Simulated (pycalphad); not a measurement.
Source of the numbers: pycalphad with the COST 507 light-alloy database (1999); pressure 1 atm. These are 1990s assessments: newer ones move some temperatures and phases.

Molar enthalpy of Al-0.9276Zn-1.684Sn (wt.%) in equilibrium (SER reference):

```
T (°C)  H (kJ/mol)           phases
------  ----------  ---------------
827          34.22           LIQUID
787          32.96           LIQUID
747          31.69           LIQUID
707          30.42           LIQUID
687          29.78           LIQUID
667          29.15           LIQUID
627          17.66  FCC_A1 + LIQUID
587          15.96  FCC_A1 + LIQUID
547          14.63  FCC_A1 + LIQUID
507          13.37  FCC_A1 + LIQUID
467          12.14  FCC_A1 + LIQUID
427          10.95  FCC_A1 + LIQUID
387           9.77  FCC_A1 + LIQUID
347           8.62  FCC_A1 + LIQUID
307           7.48  FCC_A1 + LIQUID
267           6.37  FCC_A1 + LIQUID
227           5.28  FCC_A1 + LIQUID
207           4.72  FCC_A1 + BCT_A5
187           4.18  FCC_A1 + BCT_A5
147           3.13  FCC_A1 + BCT_A5
107           2.10  FCC_A1 + BCT_A5
```

Cooling from 667 °C to 207 °C, across the freezing range, releases 24.4 kJ/mol, or 889 J/g. The slope is 32 J/(mol K) in the liquid and 27 J/(mol K) just below the solidus, where it includes any heat of precipitation. Liquidus 656 °C, solidus 226 °C. Changes were sought between steps of 20 K, so a narrower field can be missed.

FCC_A1 is fcc; BCT_A5 is bct (Sn).
